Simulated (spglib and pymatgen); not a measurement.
# BaSnHgS4 in Ama2

Space group Ama2 (No. 40); a = 11.091 Å, b = 11.043 Å, c = 6.742 Å, α = β = γ = 90.00°

```json
[
 {"atom": "Ba", "site": "4a", "symmetry": "..2", "x": "0.0000", "y": "0.0000", "z": "0.9496"},
 {"atom": "Sn", "site": "4b", "symmetry": "m..", "x": "0.2500", "y": "0.2118", "z": "0.4636"},
 {"atom": "Hg", "site": "4b", "symmetry": "m..", "x": "0.2500", "y": "0.3286", "z": "0.0018"},
 {"atom": "S", "site": "8c", "symmetry": "1", "x": "0.0817", "y": "0.2348", "z": "0.2345"},
 {"atom": "S", "site": "4b", "symmetry": "m..", "x": "0.2500", "y": "0.0522", "z": "0.7007"},
 {"atom": "S", "site": "4b", "symmetry": "m..", "x": "0.7500", "y": "0.0983", "z": "0.1556"}
]
```

The cell is strained by +2 % along [100]; perpendicular directions and fractional coordinates are kept.

Task: Which space group has the crystal after this change?

Result: Orthorhombic, point group mm2 (order 4, from 4), Pearson symbol oS28. Sites in one of the equivalent settings:

Space group Ama2 (No. 40); a = 11.3125 Å, b = 11.0434 Å, c = 6.7425 Å, α = β = γ = 90.00°

```csv
atom,site,symmetry,x,y,z
Ba,4a,..2,0.0000,0.0000,0.9496
Sn,4b,m..,0.2500,0.2119,0.4636
Hg,4b,m..,0.2500,0.3286,0.0018
S,8c,1,0.0817,0.2348,0.2345
S,4b,m..,0.2500,0.0522,0.7007
S,4b,m..,0.7500,0.0983,0.1557
```

Coordinates from mp-555954 of the Materials Project (computed, not measured). (spglib and pymatgen; tolerance 0.01 Å.)
